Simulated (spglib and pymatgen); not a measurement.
## LuAl3: one structure

```
LuAl3
1.0
    6.09015     0.00000     0.00000
   -3.04508     5.27422     0.00000
    0.00000     0.00000     4.58872
Lu Al
2 6
Cartesian
  0.00000   3.51615   3.44154
  3.04508   1.75807   1.14718
  0.00000   1.58495   1.14718
  3.04508   3.68927   3.44154
  4.71754   0.79248   3.44154
 -1.67247   4.48175   1.14718
  1.67247   4.48175   1.14718
  1.37261   0.79248   3.44154
```

Problem. Give the reciprocal lattice vectors (with 2π) and the volume of the Brillouin zone.

Solution. rows in 1/Å:
```
1.0317  0.5957  0.0000
0.0000  1.1913  0.0000
0.0000  0.0000  1.3693
```

Zone volume 1.683 Å⁻³.

Problem. How many irreducible k-points remain of a Γ-centred 6×6×8 mesh, with time reversal?

Solution. 35 of 288.

Coordinates from mp-973539 of the Materials Project (computed, not measured). By spglib and pymatgen, symprec 0.01 Å.
